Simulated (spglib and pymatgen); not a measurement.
Simulated powder pattern, Fe Kα, λ = 1.93735 Å (kinematic, ideal powder, no thermal factors, no anomalous dispersion; the 14 strongest lines at most, above 1 %, up to 2θ = 90°):

```
2θ (°)  I/Imax (%)
------  ----------
24.53           39
31.28           59
36.66          100
37.48           54
37.87           81
39.28           46
39.84           33
40.13           35
41.99           29
42.70           40
43.92           48
44.37           44
45.76           35
47.73           35
```

Problem. Which structure gives this pattern?
A. TlCuPSe3, P2₁/c (No. 14), a = 7.6669 Å, b = 9.4389 Å, c = 11.4684 Å, α = γ = 90.00°, β = 130.78°
B. SmTl(PSe3)2, P2₁ (No. 4), a = 6.9120 Å, b = 7.7559 Å, c = 10.3551 Å, α = γ = 90.00°, β = 91.00°
C. ErTl(PSe3)2, P2₁ (No. 4), a = 6.8249 Å, b = 7.5982 Å, c = 10.3586 Å, α = γ = 90.00°, β = 91.19°
D. YTl(PSe3)2, P2₁ (No. 4), a = 6.8712 Å, b = 7.6629 Å, c = 10.3629 Å, α = γ = 90.00°, β = 91.13°

Solution. D, YTl(PSe3)2, P2₁ (No. 4), a = 6.8712 Å, b = 7.6629 Å, c = 10.3629 Å, α = γ = 90.00°, β = 91.13°

Other candidates: SmTl(PSe3)2, DFT-relaxed, Materials Project mp-1105449; ErTl(PSe3)2, DFT-relaxed, Materials Project mp-1105213; TlCuPSe3, DFT-relaxed, Materials Project mp-569129.

Structure: Materials Project mp-1105136, relaxed with DFT. Analysis: spglib and pymatgen, 0.01 Å.
